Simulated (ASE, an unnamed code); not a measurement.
A thermal frame of Al (fcc), cell Al108, with the crystal as the starting point [in the CHGNet run: it stayed crystalline; mean temperature 302 K (target 300 K); density 2.54 g/cm³, volume +6 % from the start crystal's], from MD with the machine-learned potential CHGNet 0.3.0 in ASE at 300 K. Calculation: PBEsol (plane waves, PAW; the unnamed code).

```yaml
plane_wave_cutoff: 420 eV
k-points: one point, (1/4, 1/4, 1/4)
Fermi-Dirac width: 0.086 eV
spin: not polarised; no spin-orbit coupling
```

A check of the k-sampling: on the last frame of the same run a denser mesh moved the PBE forces by 0.042 eV/Å rms, the static pressure by 0.10 GPa and the free energy by -4 meV/atom. CHGNet's forces on these frames are only 0.55 times the DFT ones, so the atoms are displaced more than DFT's own dynamics would at this temperature.

```
CELL_PARAMETERS angstrom
     12.40326     0.00000     0.00000
      0.00000    12.40326     0.00000
      0.00000     0.00000    12.40326
ATOMIC_POSITIONS crystal
  Al 0.01405 0.01140 0.00189
  Al 0.00790 0.18053 0.16014
  Al 0.20145 0.01383 0.17023
  Al 0.15649 0.17650 0.99285
  Al 0.01948 0.03260 0.31506
  Al 0.01573 0.20233 0.50318
  Al 0.19258 0.03001 0.48329
  Al 0.16604 0.20206 0.32954
  Al 0.01219 0.01690 0.65395
  Al 0.00473 0.16428 0.83678
  Al 0.18198 0.01903 0.82887
  Al 0.17154 0.20490 0.66410
  Al 0.98164 0.32903 0.00274
  Al 0.03556 0.50389 0.16178
  Al 0.17821 0.34530 0.16714
  Al 0.17698 0.50754 0.99132
  Al 0.01217 0.34670 0.33292
  Al 0.00537 0.52599 0.49794
  Al 0.18812 0.35266 0.50773
  Al 0.18004 0.52176 0.33941
  Al 0.00232 0.35647 0.70160
  Al 0.99639 0.52076 0.83818
  Al 0.16206 0.36544 0.83659
  Al 0.16200 0.51653 0.66868
  Al 0.01128 0.69154 0.01291
  Al 0.99941 0.83595 0.17030
  Al 0.17712 0.67076 0.16197
  Al 0.18309 0.84769 0.00219
  Al 0.01431 0.68390 0.34168
  Al 0.99413 0.81814 0.50201
  Al 0.19036 0.67803 0.48401
  Al 0.16343 0.86540 0.34228
  Al 0.01367 0.67204 0.67181
  Al 0.99276 0.85277 0.81643
  Al 0.16790 0.70128 0.84371
  Al 0.15289 0.85048 0.63898
  Al 0.33410 0.00829 0.98608
  Al 0.34651 0.17823 0.15809
  Al 0.51536 0.00296 0.16420
  Al 0.50551 0.16860 0.01530
  Al 0.35386 0.03499 0.32182
  Al 0.33832 0.18160 0.49440
  Al 0.51512 0.01534 0.51495
  Al 0.51368 0.19866 0.34136
  Al 0.33711 0.00685 0.67101
  Al 0.35177 0.17993 0.82045
  Al 0.50114 0.01268 0.84886
  Al 0.52405 0.17677 0.65925
  Al 0.34257 0.33621 0.99847
  Al 0.34722 0.50120 0.16686
  Al 0.51397 0.35661 0.15482
  Al 0.47834 0.51807 0.00822
  Al 0.34924 0.34984 0.32063
  Al 0.35819 0.54638 0.48883
  Al 0.51027 0.36029 0.51032
  Al 0.52237 0.53906 0.34332
  Al 0.35695 0.35651 0.64577
  Al 0.33769 0.52245 0.82668
  Al 0.48681 0.36179 0.82169
  Al 0.51452 0.52188 0.65861
  Al 0.33620 0.68201 0.00754
  Al 0.33429 0.84344 0.17197
  Al 0.51008 0.70758 0.18755
  Al 0.49119 0.83402 0.99658
  Al 0.34563 0.68887 0.32135
  Al 0.33771 0.83537 0.50137
  Al 0.49949 0.68940 0.51451
  Al 0.49937 0.88003 0.33986
  Al 0.30563 0.65942 0.67552
  Al 0.32204 0.84352 0.82047
  Al 0.50828 0.66725 0.82800
  Al 0.48814 0.83813 0.68575
  Al 0.67228 0.99786 0.99535
  Al 0.68791 0.15878 0.16114
  Al 0.85230 0.01273 0.15040
  Al 0.84528 0.15225 0.98898
  Al 0.66548 0.01598 0.33588
  Al 0.69451 0.17472 0.48646
  Al 0.88447 0.02408 0.48348
  Al 0.83990 0.20020 0.31868
  Al 0.67835 0.01496 0.68606
  Al 0.66287 0.18274 0.83813
  Al 0.83934 0.99580 0.84352
  Al 0.85240 0.15795 0.67418
  Al 0.64405 0.36111 0.96466
  Al 0.66235 0.53132 0.18786
  Al 0.79207 0.34805 0.15614
  Al 0.80350 0.51837 0.00745
  Al 0.66015 0.35106 0.33442
  Al 0.68209 0.52626 0.51436
  Al 0.84804 0.33004 0.52659
  Al 0.84129 0.49825 0.32832
  Al 0.65631 0.34559 0.66028
  Al 0.67478 0.53749 0.83016
  Al 0.81757 0.32177 0.83555
  Al 0.84533 0.49118 0.65737
  Al 0.66111 0.67778 0.98827
  Al 0.67860 0.84568 0.16420
  Al 0.84071 0.67516 0.15416
  Al 0.84370 0.83621 0.00061
  Al 0.67456 0.69157 0.35761
  Al 0.66476 0.85627 0.50693
  Al 0.83935 0.68527 0.52146
  Al 0.81980 0.86203 0.32798
  Al 0.68284 0.69435 0.66495
  Al 0.64905 0.84281 0.84639
  Al 0.82923 0.69323 0.83276
  Al 0.83058 0.86054 0.64557
```

Task: Give the forces on atoms 20, 28, 30, 38, 49, 77, 90, 96, 105, 107 (eV/Å), the static pressure (no kinetic part).

Result: 
```csv
atom,Fx Fy Fz
Al20,0.132 -0.515 -0.242
Al28,-0.595 0.232 0.152
Al30,0.288 1.053 -0.297
Al38,-0.185 0.188 0.118
Al49,-0.529 -0.091 -0.288
Al77,0.453 0.425 -0.096
Al90,-0.026 -0.321 -0.561
Al96,-0.410 0.967 0.767
Al105,-0.735 -0.111 0.386
Al107,0.466 -0.111 -0.200
```
- static pressure (no kinetic part) = -2.98 GPa
